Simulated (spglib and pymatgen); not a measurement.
```cif
data_K2LaO8RbV2
_chemical_formula_sum 'K2 Rb1 La1 V2 O8'
_space_group_name_H-M_alt 'P-3m1'
_space_group_IT_number 164
_space_group_name_Hall '-P 3 2"'
_cell_length_a 6.19076
_cell_length_b 6.19076
_cell_length_c 7.97053
_cell_angle_alpha 90.000
_cell_angle_beta 90.000
_cell_angle_gamma 120.000
loop_
_atom_site_label
_atom_site_type_symbol
_atom_site_symmetry_multiplicity
_atom_site_Wyckoff_symbol
_atom_site_fract_x
_atom_site_fract_y
_atom_site_fract_z
_atom_site_occupancy
K1 K 2 d 0.66667 0.33333 0.29221 1
Rb1 Rb 1 a 0.00000 0.00000 0.00000 1
La1 La 1 b 0.00000 0.00000 0.50000 1
V1 V 2 d 0.33333 0.66667 0.24372 1
O1 O 2 d 0.33333 0.66667 0.03154 1
O2 O 6 i 0.17882 0.35764 0.32066 1
```

**Question.** Treat the ions as point charges K +1, Rb +1, La +3, V +5, O -2: what are the Madelung potentials and the lattice sum per formula unit?

**Answer.** Ewald energy -524.03 eV per K2RbLaV2O8 (-50561 kJ/mol). Potentials: K (2d) -9.62 V, Rb (1a) -10.44 V, La (1b) -29.59 V, V (2d) -52.34 V, O (2d) 24.27 V, O (6i) 25.76 V (zero of potential: the cell average). This is the point-charge term alone, without repulsion, polarisation or covalency.

Structure: Materials Project mp-1211738, relaxed with DFT. (spglib and pymatgen; tolerance 0.01 Å.)
